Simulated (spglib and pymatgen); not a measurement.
**NdTl(WO4)2: a form to analyse**

Space group C2/c (No. 15); a = 11.0215 Å, b = 10.9000 Å, c = 7.5532 Å, α = γ = 90.00°, β = 129.87°

| atom | site | symmetry | x | y | z |
|---|---|---|---|---|---|
| Nd | 4e | 2 | 0.0000 | 0.2245 | 0.2500 |
| Tl | 4e | 2 | 0.0000 | 0.2042 | 0.7500 |
| W | 8f | 1 | 0.1925 | 0.4950 | 0.2213 |
| O | 8f | 1 | 0.3143 | 0.0655 | 0.0586 |
| O | 8f | 1 | 0.2728 | 0.3439 | 0.3681 |
| O | 8f | 1 | 0.0226 | 0.3933 | 0.4724 |
| O | 8f | 1 | 0.1335 | 0.0805 | 0.1894 |

Q: Compute the powder pattern for Fe Kα radiation (λ = 1.93735 Å).

A: Simulated powder pattern, Fe Kα, λ = 1.93735 Å (kinematic, ideal powder, no thermal factors, no anomalous dispersion; the 30 strongest lines at most, above 1 %, up to 2θ = 90°):

```
2θ (°)  I/Imax (%)       hkl
------  ----------  --------
16.67          6.9     (110)
33.71           99     (220)
33.74           35     (130)
35.00           27  (-3 1 2)
36.41          100  (-2 2 2)
39.05           44     (002)
41.45           20  (-4 0 2)
41.57           25     (310)
41.65           21     (040)
45.06          5.8  (-1 3 2)
53.43          5.5  (-5 1 2)
54.53          6.9     (400)
58.41           21     (042)
58.86          5.1     (420)
59.33           16     (132)
60.21          8.9  (-4 4 2)
61.84           12  (-4 0 4)
62.00           18  (-5 3 2)
63.89           16  (-3 5 2)
65.66           11     (222)
68.34           19     (350)
70.68           20  (-2 2 4)
72.58          5.5  (-2 6 2)
73.14           10  (-5 3 4)
76.69          5.9     (312)
77.34          7.1  (-4 4 4)
78.34           11     (530)
78.48          5.9     (170)
79.66          7.1  (-7 1 4)
86.31          5.3  (-3 5 4)
```

Coordinates from mp-1209958 of the Materials Project (computed, not measured). Analysis: spglib and pymatgen, 0.01 Å.
